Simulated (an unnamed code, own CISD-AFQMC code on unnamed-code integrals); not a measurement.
HOS, SMILES `O[S+]` (lower triplet) (charge 1, multiplicity 3). This triplet lies 0.54 eV below the relaxed singlet at the level composite: frozen-core CCSD(T) with HF/cc-pV5Z and the correlation energy extrapolated as X^-3 from cc-pVQZ and cc-pV5Z, plus CCSDT(Q) minus CCSD(T) in cc-pVDZ // B3LYP-D3(BJ)/def2-TZVP (unnamed code).

Cartesian coordinates (Å):
SMILES: [S+]O
```xyz
3

O     -0.2396     0.3632     0.0000
S      1.2304    -0.0871     0.0000
H     -0.9908    -0.2760     0.0000
```
Charge +1, spin multiplicity 3.

Frozen-core energies in cc-pVTZ from the unnamed code at a geometry from B3LYP-D3(BJ)/def2-TZVP; the HF reference has <S^2> = 2.03 and the T1 diagnostic is 0.025.

```json
[
 {"level": "HF", "energy (Ha)": "-472.66834"},
 {"level": "MP2", "energy (Ha)": "-473.02749"},
 {"level": "CCSD", "energy (Ha)": "-473.04700"}
]
```

Estimate the energies of CCSD(T), CCSDT, phaseless AFQMC, CISD trial (own CISD-AFQMC code on the unnamed code integrals; ±0.36 mHa) and CCSDT(Q), and give each level's difference from CCSDT(Q).


```csv
level,energy (Ha),difference from CCSDT(Q) (mHa)
MP2,-473.02749,37.06
CCSD,-473.04700,17.55
CCSD(T),-473.06280,1.75
CCSDT,-473.06361,0.94
"phaseless AFQMC, CISD trial (own CISD-AFQMC code on the unnamed code integrals; ±0.36 mHa)",-473.06424,0.32
CCSDT(Q),-473.06455,0.00
```
